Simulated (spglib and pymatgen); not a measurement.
Space group P-3m1 (No. 164); a = b = 4.270 Å, c = 10.203 Å, α = β = 90.00°, γ = 120.00°

| atom | site | symmetry | x | y | z |
|---|---|---|---|---|---|
| La | 2d | 3m. | 0.6667 | 0.3333 | 0.1607 |
| P | 1a | -3m. | 0.0000 | 0.0000 | 0.0000 |
| Br | 2d | 3m. | 0.3333 | 0.6667 | 0.3436 |

What layers does a cut along (001) meet, and what is the surface unit cell?

Surface mesh 4.270 Å × 4.270 Å, angle 120.0°, area 15.79 Å². The stacking repeats (up to a lateral shift) every 10.203 Å. Layers (atoms within 0.1 Å grouped), per mesh:

```
layer  height (Å)  atoms  gap to next (Å)
-----  ----------  -----  ---------------
1            0.00     Br             1.87
2            1.87     La             1.64
3            3.51      P             1.64
4            5.15     La             1.87
5            7.01     Br             3.19
```

Structure: Materials Project mp-570988, relaxed with DFT. Analysis: spglib and pymatgen, 0.01 Å.
